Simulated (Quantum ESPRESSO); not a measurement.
Electric field gradients in KI

```
KI
1.0
    2.51266    -4.25523     0.00000
    2.51266     4.25523     0.00000
    0.00000     0.00000     8.67659
K I
2 2
Direct
  0.50000   0.50000   0.50000
  0.50000   0.50000   0.00000
  0.84023   0.15977   0.25000
  0.15977   0.84023   0.75000
```
The cell comes from the Materials Project (a computed structure). It is KI in Cmcm; whether this form has been observed was not checked. Stability against distortions was not tested.

Computed: field gradients by a PBE PAW density (pw.x of a modified build of Quantum ESPRESSO, JTH datasets) with the all-electron reconstruction of Petrilli and co-workers, 20 Ha, k-mesh 5×5×3 through Γ.

| site | site symmetry | Vzz (10²¹ V/m²) | η_Q | ∣C_Q∣ (MHz) |
|---|---|---|---|---|
| K (atoms 1, 2) | 2/m | 0.20 | 0.25 | 0.29 (³⁹K) |
| I (atoms 3, 4) | m2m | 2.28 | 0.53 | 38.4 (¹²⁷I) |

Quadrupole moments taken as inputs (sizes, barn, from the tables of PySCF and pymatgen): ³⁹K 0.0585, ¹²⁷I 0.696.

Principal values are ordered |Vxx| ≤ |Vyy| ≤ |Vzz|, η = (Vxx − Vyy)/Vzz, and C_Q = eQVzz/h is given by its size. Cores are frozen. Against all-electron runs on small test molecules, this scheme's |Vzz| missed by +10 % on K. I had no test against all-electron runs. Spin–orbit coupling is left out, a limit on I.
